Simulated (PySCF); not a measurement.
CH7FN2Si2, SMILES C1N[Si@@H]([Si@@H]1F)N.

Coordinates come from a PBE-D3(BJ)/def2-SVP optimisation. The structure was generated by enumeration; whether it is a known compound was not checked. The values are those of a single conformer.

Method: PBE-D3(BJ)/def2-SVP (PySCF).

Frequencies are harmonic and unscaled.

### Question
Estimate the vibrational spectrum. (An estimate is asked for; the answer gives what the named calculation found.)

### Answer

```json
[
 {"mode": "1", "ν (cm⁻¹)": "64", "IR (km/mol)": "1.7", "moving atoms (share of kinetic energy)": "N 32 %, H 24 %, F 23 %, C 15 %"},
 {"mode": "2", "ν (cm⁻¹)": "88", "IR (km/mol)": "1.7", "moving atoms (share of kinetic energy)": "N 49 %, F 31 %, H 15 %"},
 {"mode": "3", "ν (cm⁻¹)": "172", "IR (km/mol)": "7.7", "moving atoms (share of kinetic energy)": "H 36 %, N 32 %, Si 22 %"},
 {"mode": "4", "ν (cm⁻¹)": "223", "IR (km/mol)": "4.6", "moving atoms (share of kinetic energy)": "F 33 %, H 23 %, Si 23 %, C 18 %"},
 {"mode": "5", "ν (cm⁻¹)": "268", "IR (km/mol)": "6.3", "moving atoms (share of kinetic energy)": "Si 36 %, H 36 %, F 13 %, N 12 %"},
 {"mode": "6", "ν (cm⁻¹)": "310", "IR (km/mol)": "82.1", "moving atoms (share of kinetic energy)": "H 68 %, N 17 %, Si 13 %"},
 {"mode": "7", "ν (cm⁻¹)": "358", "IR (km/mol)": "56.3", "moving atoms (share of kinetic energy)": "H 56 %, Si 24 %, N 16 %"},
 {"mode": "8", "ν (cm⁻¹)": "397", "IR (km/mol)": "44.4", "moving atoms (share of kinetic energy)": "Si 43 %, H 34 %, N 16 %"},
 {"mode": "9", "ν (cm⁻¹)": "430", "IR (km/mol)": "27.2", "moving atoms (share of kinetic energy)": "H 36 %, Si 33 %, N 20 %, C 10 %"},
 {"mode": "10", "ν (cm⁻¹)": "473", "IR (km/mol)": "106.6", "moving atoms (share of kinetic energy)": "H 62 %, Si 17 %, N 13 %"},
 {"mode": "11", "ν (cm⁻¹)": "607", "IR (km/mol)": "18.2", "moving atoms (share of kinetic energy)": "H 66 %, C 23 %"},
 {"mode": "12", "ν (cm⁻¹)": "676", "IR (km/mol)": "8.4", "moving atoms (share of kinetic energy)": "H 78 %, N 14 %"},
 {"mode": "13", "ν (cm⁻¹)": "684", "IR (km/mol)": "112.9", "moving atoms (share of kinetic energy)": "H 43 %, C 29 %, Si 23 %"},
 {"mode": "14", "ν (cm⁻¹)": "710", "IR (km/mol)": "29.0", "moving atoms (share of kinetic energy)": "H 85 %, N 8 %"},
 {"mode": "15", "ν (cm⁻¹)": "764", "IR (km/mol)": "82.9", "moving atoms (share of kinetic energy)": "H 53 %, N 21 %, Si 15 %, C 11 %"},
 {"mode": "16", "ν (cm⁻¹)": "781", "IR (km/mol)": "36.8", "moving atoms (share of kinetic energy)": "H 52 %, N 23 %, Si 19 %"},
 {"mode": "17", "ν (cm⁻¹)": "798", "IR (km/mol)": "16.6", "moving atoms (share of kinetic energy)": "H 61 %, F 26 %"},
 {"mode": "18", "ν (cm⁻¹)": "851", "IR (km/mol)": "44.9", "moving atoms (share of kinetic energy)": "Si 34 %, N 33 %, H 25 %"},
 {"mode": "19", "ν (cm⁻¹)": "874", "IR (km/mol)": "161.0", "moving atoms (share of kinetic energy)": "Si 35 %, H 31 %, F 22 %, N 9 %"},
 {"mode": "20", "ν (cm⁻¹)": "924", "IR (km/mol)": "184.7", "moving atoms (share of kinetic energy)": "H 64 %, Si 22 %, N 12 %"},
 {"mode": "21", "ν (cm⁻¹)": "1038", "IR (km/mol)": "22.1", "moving atoms (share of kinetic energy)": "C 34 %, H 33 %, N 33 %"},
 {"mode": "22", "ν (cm⁻¹)": "1109", "IR (km/mol)": "23.2", "moving atoms (share of kinetic energy)": "H 68 %, C 23 %, N 8 %"},
 {"mode": "23", "ν (cm⁻¹)": "1133", "IR (km/mol)": "0.3", "moving atoms (share of kinetic energy)": "H 89 %"},
 {"mode": "24", "ν (cm⁻¹)": "1284", "IR (km/mol)": "30.8", "moving atoms (share of kinetic energy)": "H 63 %, N 23 %, C 13 %"},
 {"mode": "25", "ν (cm⁻¹)": "1427", "IR (km/mol)": "3.1", "moving atoms (share of kinetic energy)": "H 92 %"},
 {"mode": "26", "ν (cm⁻¹)": "1483", "IR (km/mol)": "50.5", "moving atoms (share of kinetic energy)": "H 89 %, N 11 %"},
 {"mode": "27", "ν (cm⁻¹)": "2115", "IR (km/mol)": "176.6", "moving atoms (share of kinetic energy)": "H 97 %"},
 {"mode": "28", "ν (cm⁻¹)": "2138", "IR (km/mol)": "179.7", "moving atoms (share of kinetic energy)": "H 97 %"},
 {"mode": "29", "ν (cm⁻¹)": "2919", "IR (km/mol)": "66.0", "moving atoms (share of kinetic energy)": "H 95 %"},
 {"mode": "30", "ν (cm⁻¹)": "2962", "IR (km/mol)": "30.6", "moving atoms (share of kinetic energy)": "H 90 %, C 10 %"},
 {"mode": "31", "ν (cm⁻¹)": "3482", "IR (km/mol)": "4.7", "moving atoms (share of kinetic energy)": "H 93 %"},
 {"mode": "32", "ν (cm⁻¹)": "3495", "IR (km/mol)": "28.2", "moving atoms (share of kinetic energy)": "H 96 %"},
 {"mode": "33", "ν (cm⁻¹)": "3598", "IR (km/mol)": "24.1", "moving atoms (share of kinetic energy)": "H 91 %, N 9 %"}
]
```
